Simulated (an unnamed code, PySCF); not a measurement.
Reaction (SMILES): C1=C[SiH2]CC[SiH2]1 + 7 [H][H] (H2) → 4 C (CH4) + 2 [SiH4] (SiH4)
Structures are relaxed separately at B3LYP-D3(BJ)/def2-TZVP in the unnamed code, one conformer each, not searched for the lowest. Frequencies are from the unnamed code or PySCF.

Property: energy of full hydrogenation (0 K, with B3LYP-D3(BJ) harmonic zero-point energies), in kcal/mol. Correlated levels leave the core frozen unless marked. No spin-orbit coupling. Non-relativistic. CBS(X,Y): correlation extrapolated as X^-3; Hartree-Fock from the larger set.

CCSD(T)/CBS(cc-pV(T+d)Z,cc-pV(Q+d)Z) (unnamed code) gives -72.0 kcal/mol.

Question: Another calculation gave -82.7 kcal/mol. Which level was it?
(A) PBE0/def2-TZVPD (unnamed code)
(B) BHLYP/def2-TZVPD (unnamed code)
(C) wB97M-V/def2-TZVPD (unnamed code)
(D) PBE-QIDH/def2-TZVPD (unnamed code)

Answer: A, PBE0/def2-TZVPD (unnamed code). The others give -77.4 (PBE-QIDH), -74.0 (wB97M-V), -92.5 (BHLYP) kcal/mol.
